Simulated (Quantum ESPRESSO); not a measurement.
Field gradients of Ba2SrI6 from PBE PAW (JTH datasets; density from pw.x of a modified build of Quantum ESPRESSO, gradients reconstructed from it by a script), 20 Ha, k-mesh 3×3×3 through Γ:

```
Ba2SrI6
1.0
    8.64324     0.00000     0.00000
   -4.32162     7.48527     0.00000
    0.00000     0.00000     7.35567
Ba Sr I
2 1 6
Direct
  0.33333   0.66667   0.50000
  0.66667   0.33333   0.50000
  0.00000   0.00000   0.00000
  0.00000   0.67198   0.75906
  0.00000   0.32802   0.24094
  0.32802   0.32802   0.75906
  0.67198   0.67198   0.24094
  0.67198   0.00000   0.75906
  0.32802   0.00000   0.24094
```
Geometry: a computed entry of the Materials Project; it was not checked against measured cells. It is Ba2SrI6 in P-31m; whether this form has been observed was not checked. Stability against distortions was not tested.

Vzz is the sum of three terms, each taken along its main axis: the smooth valence density, the ions (nucleus and frozen core) with the augmentation charges of all other spheres, and the all-electron minus smooth density in the atom's own sphere. The split hangs on the datasets.  Cores are frozen. Ba, Sr, I had no test against all-electron runs. Spin–orbit coupling is left out, a limit on Ba, I. Where η passes 0.9 the sign of Vzz means little.

```csv
site,smooth valence density,ions and other spheres,own sphere,Vzz (a.u.)
"Ba (atoms 1, 2)",0.040,-0.040,(withheld),(withheld)
Sr (atom 3),0.017,-0.017,(withheld),(withheld)
```

Question: Fill in the missing entries.

Answer: 
- Ba (atoms 1, 2), own sphere: 0.122
- Ba (atoms 1, 2), Vzz (a.u.): 0.122
- Sr (atom 3), own sphere: 0.097
- Sr (atom 3), Vzz (a.u.): 0.097
